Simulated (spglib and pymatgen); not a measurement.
**ScAl2 structure problem**

```
CELL_PARAMETERS angstrom
      0.00000     3.77766     3.77766
      3.77766     0.00000     3.77766
      3.77766     3.77766     0.00000
ATOMIC_POSITIONS crystal
  Sc 0.00000 0.00000 0.00000
  Sc 0.25000 0.25000 0.25000
  Al 0.62500 0.62500 0.62500
  Al 0.12500 0.62500 0.62500
  Al 0.62500 0.62500 0.12500
  Al 0.62500 0.12500 0.62500
```

### Question
Compute the reciprocal basis b1, b2, b3 (a_i·b_j = 2π δ_ij).

### Answer
rows in 1/Å:
```
-0.8316   0.8316   0.8316
 0.8316  -0.8316   0.8316
 0.8316   0.8316  -0.8316
```

Zone volume 2.301 Å⁻³.

### Question
How many irreducible k-points remain of a Γ-centred 8×8×8 mesh, with time reversal?

### Answer
29 of 512.

Coordinates from mp-813 of the Materials Project (computed, not measured). By spglib and pymatgen, symprec 0.01 Å.
